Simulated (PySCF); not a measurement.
Gas-phase reaction: (CH₃)₂Si + 4 (CH₃)₃Si ⇌ 5 (CH₃)₂SiH₂ + C₄H₂

Energies from PySCF, thermal terms from the rigid-rotor harmonic-oscillator model, ideal gas at 1 bar. † marks an energy on the PBE0/def2-TZVP geometry and frequencies; other levels use their own. CCSD(T) freezes the core. Open shells (unrestricted): (CH₃)₃Si (multiplicity 2); the rest are closed-shell singlets. (CH₃)₂Si, (CH₃)₃Si: computed as isolated molecules; such fragments, hydroxides, amides, oligomers or adducts are transient or little studied in the gas. CCSD(T) isn't extrapolated to the basis-set limit.

ωB97X-V/def2-TZVP† gives ΔH°(298 K) = -218 kJ.

Problem. What do M06-2X/def2-TZVP†, PBE0/def2-TZVP, CCSD(T)/def2-SVP† give?

Solution. M06-2X/def2-TZVP†: -181 kJ; PBE0/def2-TZVP: -149 kJ; CCSD(T)/def2-SVP†: -239 kJ. For scale, ΔH°(298 K) is -218 kJ at this level, -230 kJ at ωB97M-V/def2-TZVP†, and runs from -538 to -137 kJ over the 19 levels computed.
